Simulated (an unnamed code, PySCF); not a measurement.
Molecule: C4H5FO (charge 0, singlet). SMILES: FC1=CCOC1
Geometry from a B3LYP-D3(BJ)/def2-TZVP (unnamed code) optimisation:
```
C
C 1 1.3194
F 1 1.3372 2 127.76
H 2 1.0784 1 127.20 3 0.00
C 1 1.4945 2 112.67 4 -180.00
H 5 1.0970 1 112.10 2 -119.16
H 5 1.0970 6 108.01 1 123.99
O 5 1.4224 6 110.58 7 121.13
C 8 1.4397 5 110.58 6 120.21
H 9 1.0961 8 109.05 5 -121.26
H 9 1.0961 10 107.80 8 118.26
```
Charge 0, spin multiplicity 1.


Wanted: enthalpy of formation at 298 K (from the atomisation energy, B3LYP-D3(BJ)/def2-TZVP harmonic zero-point and thermal terms from PySCF, and the atoms' enthalpies of formation in the G2/97 table; no spin-orbit terms, and no core term in the frozen-core levels), in kcal/mol. Valence correlation only, unless marked. UHF or UKS for open shells. No spin-orbit coupling. Non-relativistic. The coupled-cluster limit lacks core correlation, which all-electron functionals hold. Basis-set limits of correlation are two-point, X^-3; Hartree-Fock from the larger set. [CCSD(T)-MP2]/basis is that difference in the basis named.

| level | program | enthalpy of formation at 298 K (kcal/mol) |
|---|---|---|
| HF-D3(BJ)/def2-TZVPD | PySCF + dftd3 | 223.2 |

Predict the RI-MP2/CBS(cc-pVTZ,cc-pVQZ)+[CCSD(T)-MP2]/cc-pVTZ result (unnamed code).

-58.1 kcal/mol
